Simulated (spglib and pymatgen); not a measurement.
**K2V2CoO7 in P-42₁m**

Space group P-42₁m (No. 113); a = 8.5861 Å, b = 8.5861 Å, c = 5.7129 Å, α = 90.00°, β = 90.00°, γ = 90.00°

| atom | site | symmetry | x | y | z |
|---|---|---|---|---|---|
| K | 4e | ..m | 0.3378 | 0.1622 | 0.4912 |
| V | 4e | ..m | 0.1424 | 0.3576 | 0.0497 |
| Co | 2a | -4.. | 0.0000 | 0.0000 | 0.0000 |
| O | 2c | 2.mm | 0.0000 | 0.5000 | 0.1567 |
| O | 4e | ..m | 0.6451 | 0.1451 | 0.2444 |
| O | 8f | 1 | 0.0892 | 0.1783 | 0.1688 |

**Question.** Generate every atomic position in the conventional cell.

**Answer.** 24 atoms, in fractional coordinates:

```csv
atom,x,y,z
K,0.1622,0.6622,0.5088
K,0.3378,0.1622,0.4912
K,0.6622,0.8378,0.4912
K,0.8378,0.3378,0.5088
V,0.1424,0.3576,0.0497
V,0.3576,0.8576,0.9503
V,0.6424,0.1424,0.9503
V,0.8576,0.6424,0.0497
Co,0.0000,0.0000,0.0000
Co,0.5000,0.5000,0.0000
O,0.0000,0.5000,0.1567
O,0.5000,0.0000,0.8433
O,0.1451,0.3549,0.7556
O,0.3549,0.8549,0.2444
O,0.6451,0.1451,0.2444
O,0.8549,0.6451,0.7556
O,0.0892,0.1783,0.1688
O,0.1783,0.9108,0.8312
O,0.3217,0.4108,0.1688
O,0.4108,0.6783,0.8312
O,0.5892,0.3217,0.8312
O,0.6783,0.5892,0.1688
O,0.8217,0.0892,0.8312
O,0.9108,0.8217,0.1688
```

Structure: Materials Project mp-1190373, relaxed with DFT. Analysis: spglib and pymatgen, 0.01 Å.
